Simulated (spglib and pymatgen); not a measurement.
Film: ZrFeP, Pnma (No. 62), a = 6.3049 Å, b = 3.7475 Å, c = 7.0032 Å, α = β = γ = 90.00°.

Substrate: ZnO, P6₃mc (No. 186), a = b = 3.2373 Å, c = 5.2221 Å, α = β = 90.00°, γ = 120.00°; face (110).

### Question
How well do low-index faces of ZrFeP match ZnO (110)? Give a small common cell within about 3 % in length and 1 % in angle.

### Answer
One answer among several that fit: lattice matching after Zur and McGill, cells up to 250 Å², about 3 % in length and 1 % in angle, strain as put on the film; geometry alone, chemistry at the interface ignored.

| film face | film meshes | substrate meshes | area (Å²) | side 1 (Å) | side 2 (Å) | angle (°) | strain 1 (%) | strain 2 (%) |
|---|---|---|---|---|---|---|---|---|
| (100) | 9 | 8 | 234.3 | 11.21 | 20.89 | 90.0 | -0.2 | -0.6 |
| (010) | none | – | – | – | – | – | – | – |
| (001) | none | – | – | – | – | – | – | – |
| (110) | none | – | – | – | – | – | – | – |

ZnO: Coordinates from mp-2133 of the Materials Project (computed, not measured).

The structure is the DFT-relaxed one (GGA, GGA+U or r2SCAN) of Materials Project entry mp-20892. By spglib and pymatgen, symprec 0.01 Å.
